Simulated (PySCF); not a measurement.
**From computed data to an observable: dipole moment from atomic charges**

C₂H₃BF₂O, SMILES FB1OC[C@H]1F. Atoms are numbered in the order given.

```xyz
9

F      1.9990    -0.2662     0.3654
B      0.7274    -0.3159     0.0358
O     -0.0651    -1.4200     0.0551
C     -1.2355    -0.6164    -0.3197
C     -0.4144     0.6818    -0.4755
F     -0.7990     1.7213     0.3443
H     -1.7044    -1.0240    -1.2279
H     -1.9600    -0.5693     0.5068
H     -0.3526     1.0442    -1.5149
```

Coordinates come from a B3LYP-D3(BJ)/def2-SVP optimisation. The structure was generated by enumeration; whether it is a known compound was not checked.

Charges (e) from PBE0/def2-TZVP in PySCF:

```csv
atom,ESP fit,Mulliken
F1,-0.274,-0.239
B2,0.666,0.431
O3,-0.424,-0.264
C4,0.092,-0.032
C5,-0.188,-0.025
F6,-0.184,-0.218
H7,0.072,0.115
H8,0.110,0.126
H9,0.130,0.106
```

The dipole moment of the full density is 2.11 D.

Problem. What dipole moment does each set of point charges give, and which comes closer to that of the density?

Solution. 
μ = Σ q r, and 1 e Å = 4.8032 D.
ESP fit: Σ q r = (-0.309, -0.038, -0.333) e Å, |μ| = 2.19 D.
Mulliken: Σ q r = (-0.403, -0.149, -0.377) e Å, |μ| = 2.75 D.
ESP fit comes closer in size. Point charges leave out the atoms' own dipoles (lone pairs, polarised bonds); fits to the potential absorb them, partitions of the density don't.
